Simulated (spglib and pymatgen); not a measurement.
K(PRh)2: tetragonal, a = 3.8998 Å, b = 3.8998 Å, c = 13.1542 Å, α = 90.00°, β = 90.00°, γ = 90.00°.

Q: Give the spacings of the planes (2 3 -2) and (021) and the angle between them.

A: d(2 3 -2) = 1.067 Å, d(021) = 1.929 Å, angle between normals 38.0°; both lie in the zone [7 -2 4].

Q: Compute d for (3 -2 -1) and (120) and their interplanar angle.

A: d(3 -2 -1) = 1.078 Å, d(120) = 1.744 Å, angle between normals 97.1°; both lie in the zone [2 -1 8].

Q: Give the spacings of the planes (-2 1 1) and (-1 -1 2) and the angle between them.

A: d(-2 1 1) = 1.729 Å, d(-1 -1 2) = 2.543 Å, angle between normals 70.1°; both lie in the zone [111].

The structure is the DFT-relaxed one (GGA, GGA+U or r2SCAN) of Materials Project entry mp-12098. Analysis: spglib and pymatgen, 0.01 Å.
